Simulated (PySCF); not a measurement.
Gas-phase reaction: N + 2 Si → Si₂N

Computed with PySCF and rigid-rotor harmonic-oscillator thermochemistry at 1 bar. The comparison is the NASA 1993 polynomial table, which mixes measured and estimated data. After a fit of one offset per element over all species, the range-separated, M06-2X, PBE0/def2-QZVP and CCSD(T)/def2-TZVPP enthalpies, where run, lie to one side of the table for Si₂N (-17 kJ/mol): a fault of the table's entry, another state or a shared error of the levels is possible; this was not checked at source. † marks an energy on the PBE0/def2-TZVP geometry and frequencies. Open shells (unrestricted): N (multiplicity 4), Si (multiplicity 3, electronic degeneracy 9), Si₂N (multiplicity 2, electronic degeneracy 4). Spin-orbit splitting is ignored; it lowers the true energy and changes the entropy of Si, Si₂N. For this reaction the table lies outside the span of B3LYP, M06-2X, PBE0, r2SCAN, ωB97M-V, ωB97X-V in their largest bases here; which side is off was not settled. The harmonic model lacks anharmonicity and excited electronic states, which grow with temperature; levels with a mode under 35 cm⁻¹ are left out. The table's entry may be an old estimate for Si₂N (not checked at source).

log10 K (1 bar standard state):

```csv
T (K),table,M06-2X/def2-TZVP†,PBE0/def2-SVP†,r2SCAN/def2-TZVP†
500,89.6,93.2,88.1,90.8
600,72.6,75.6,71.4,73.6
1000,38.5,40.4,37.8,39.2
1600,19.3,20.5,19.0,19.8
1800,15.8,16.9,15.5,16.2
```
Ten kJ in ΔG° is worth 1.04 decades in K at 500 K and 0.29 at 1800 K.
